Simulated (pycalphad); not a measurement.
CALPHAD calculation (pycalphad, COST 507 light-alloy database (1999)), 1 atm. The database dates from 1999; later assessments differ in places, in temperatures and in the compounds included. Amounts are mole fractions of atoms. Kinetics are ignored, which matters at the lower temperatures.

### Question
Give the equilibrium state of W-29.4Al (at.%) at 2075 K.

### Answer
```
T = 2075.00 K, P = 101325 Pa, N = 1 mol of atoms
G = -130995 J/mol, H = 53680 J/mol, S = 89.00 J/(mol K)  (SER reference)
chemical potentials (J/mol): W -127612, Al -139118
phase             fraction       x(W)      x(Al)
BCC_A2              0.6800     0.9161     0.0839
LIQUID              0.3200     0.2596     0.7404
```

### Question
Give the equilibrium state of W-29.4Al (at.%) at 575 K.

### Answer
```
T = 575.00 K, P = 101325 Pa, N = 1 mol of atoms
G = -24443 J/mol, H = 2958 J/mol, S = 47.65 J/(mol K)  (SER reference)
chemical potentials (J/mol): W -21386, Al -31783
phase             fraction       x(W)      x(Al)
BCC_A2              0.6578     0.9692     0.0308
AL4W                0.3422     0.2000     0.8000
```

Database names, with the compositions (at.%) that they take in these runs: AL4W: Al 80 W 20. BCC_A2 is bcc.
